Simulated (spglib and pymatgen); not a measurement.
```yaml
crystal:
  lattice:
    - [-2.71066, 5.40994, 2.93269]
    - [2.71066, -5.40994, 2.93269]
    - [2.71066, 5.40994, -2.93269]
  atoms:
    - { symbol: Na, position: [0.51046, 0.75000, 0.76046] }
    - { symbol: Na, position: [0.48954, 0.25000, 0.23954] }
    - { symbol: Na, position: [0.98954, 0.75000, 0.23954] }
    - { symbol: Na, position: [0.01046, 0.25000, 0.76046] }
    - { symbol: Na, position: [0.75000, 0.25000, 0.50000] }
    - { symbol: Na, position: [0.25000, 0.75000, 0.50000] }
    - { symbol: Ag, position: [0.50000, 0.50000, 0.00000] }
    - { symbol: Ag, position: [0.00000, 0.00000, 0.00000] }
    - { symbol: O, position: [0.36436, 0.77466, 0.13902] }
    - { symbol: O, position: [0.63564, 0.22534, 0.86098] }
    - { symbol: O, position: [0.13564, 0.27466, 0.41030] }
    - { symbol: O, position: [0.86436, 0.72534, 0.58970] }
```

Question: Compute the reciprocal basis b1, b2, b3 (a_i·b_j = 2π δ_ij).

Answer: rows in 1/Å:
```
0.0000  0.5807  1.0712
1.1590  0.0000  1.0712
1.1590  0.5807  0.0000
```

Zone volume 1.442 Å⁻³.

Question: How many irreducible k-points remain of a Γ-centred 12×12×12 mesh, with time reversal?

Answer: 280 of 1728.

Question: Give a standard band path and its points in this reciprocal basis.

Answer: This is not unique; one that fits is the path of Hinuma et al. (seekpath, lattice type oI3): Γ–X, X–F_0, Σ_0–Γ, Γ–Λ_0, G_0–X, Γ–R, R–W, W–S, S–Γ, Γ–T, T–W.

```json
[
 {"point": "Γ", "k1": "0.0000", "k2": "0.0000", "k3": "0.0000"},
 {"point": "X", "k1": "0.5000", "k2": "-0.5000", "k3": "0.5000"},
 {"point": "F_0", "k1": "0.3128", "k2": "-0.3128", "k3": "0.6872"},
 {"point": "Σ_0", "k1": "-0.3128", "k2": "0.3128", "k3": "0.3128"},
 {"point": "Λ_0", "k1": "0.3235", "k2": "0.3235", "k3": "-0.3235"},
 {"point": "G_0", "k1": "0.6765", "k2": "-0.3235", "k3": "0.3235"},
 {"point": "R", "k1": "0.0000", "k2": "0.5000", "k3": "0.0000"},
 {"point": "W", "k1": "0.2500", "k2": "0.2500", "k3": "0.2500"},
 {"point": "S", "k1": "0.5000", "k2": "0.0000", "k3": "0.0000"},
 {"point": "T", "k1": "0.0000", "k2": "0.0000", "k3": "0.5000"}
]
```

Coordinates from mp-3527 of the Materials Project (computed, not measured). (spglib and pymatgen; tolerance 0.01 Å.)
